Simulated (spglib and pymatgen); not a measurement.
```cif
data_Ga16Ge8Yb4
_chemical_formula_sum 'Yb4 Ga16 Ge8'
_space_group_name_H-M_alt 'I4cm'
_space_group_IT_number 108
_space_group_name_Hall 'I 4 -2c'
_cell_length_a 6.11033
_cell_length_b 6.11033
_cell_length_c 15.10189
_cell_angle_alpha 90.000
_cell_angle_beta 90.000
_cell_angle_gamma 90.000
loop_
_atom_site_label
_atom_site_type_symbol
_atom_site_symmetry_multiplicity
_atom_site_Wyckoff_symbol
_atom_site_fract_x
_atom_site_fract_y
_atom_site_fract_z
_atom_site_occupancy
Yb1 Yb 4 b 0.00000 0.50000 0.08255 1
Ga1 Ga 8 c 0.28860 0.21140 0.25271 1
Ga2 Ga 4 a 0.00000 0.00000 0.49246 1
Ga3 Ga 4 a 0.00000 0.00000 0.15748 1
Ge1 Ge 8 c 0.15906 0.34094 0.40486 1
```

Task: Describe the stacking of atomic layers parallel to (001) and the surface mesh of an ideal cut.

Result: Surface mesh 6.110 Å × 6.110 Å, angle 90.0°, area 37.34 Å². The stacking repeats (up to a lateral shift) every 7.551 Å. Layers (atoms within 0.1 Å grouped), per mesh:

```tsv
layer	height (Å)	atoms	gap to next (Å)
1	0.00	Ge4	1.32
2	1.32	Ga2	1.36
3	2.68	Yb2	1.13
4	3.82	Ga2	1.44
5	5.25	Ga4	2.30
```

The structure is the DFT-relaxed one (GGA, GGA+U or r2SCAN) of Materials Project entry mp-1104748. By spglib and pymatgen, symprec 0.01 Å.
